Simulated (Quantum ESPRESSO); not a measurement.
```xyz
9
Lattice="0.0000 5.0161 5.1681 5.0161 0.0000 5.1681 5.0161 5.0161 0.0000" Properties=species:S:1:pos:R:3 pbc="T T T"
Tl     2.5080     2.5080     2.5840
Tl     7.5241     7.5241     7.7521
Te     0.0000     0.0000     0.0000
Cl     5.0161     7.4785     5.1681
Cl     5.0161     2.5536     5.1681
Cl     2.5536     5.0161     5.1681
Cl     7.4785     5.0161     5.1681
Cl     5.0161     5.0161     7.7709
Cl     5.0161     5.0161     2.5653
```
The cell was made here from a computed Materials Project entry: strained by +2 % along the cube axis and by -1 % across it, atoms relaxed (PBE without dispersion, pw.x of a modified build of Quantum ESPRESSO, symmetry kept). The parent is Tl2TeCl6 in Fm-3m; whether this form has been observed was not checked. Stability against distortions was not tested.

A lattice sum over point charges, one formal value an element (Tl +1, Te +4, Cl -1), with no Sternheimer factor, costs far less than a self-consistent run. Taken along the main axis of each site's self-consistent tensor, it gives:

```json
[
 {"site": "Tl (atoms 1, 2)", "V along that axis, point charges (a.u.)": "0.000"},
 {"site": "Te (atom 3)", "V along that axis, point charges (a.u.)": "0.001"},
 {"site": "Cl1 (atoms 4, 5, 6, 7)", "V along that axis, point charges (a.u.)": "0.047"},
 {"site": "Cl2 (atoms 8, 9)", "V along that axis, point charges (a.u.)": "0.045"}
]
```

### Question
How do the values of the PAW reconstruction of the field gradient on a scalar-relativistic PBE ground state (Quantum ESPRESSO, JTH datasets) compare?

### Answer
| site | Vzz, PAW (a.u.) | PAW over point charges |
|---|---|---|
| Tl | 0.034 | – |
| Te | 0.152 | – |
| Cl1 | 1.551 | 33 |
| Cl2 | 1.515 | 33 |
  Cores are frozen. Against all-electron runs on small test molecules, this scheme's |Vzz| missed by −3 to −9 % on Cl. Tl, Te had no test against all-electron runs. Spin–orbit coupling is left out, a limit on Tl, Te.
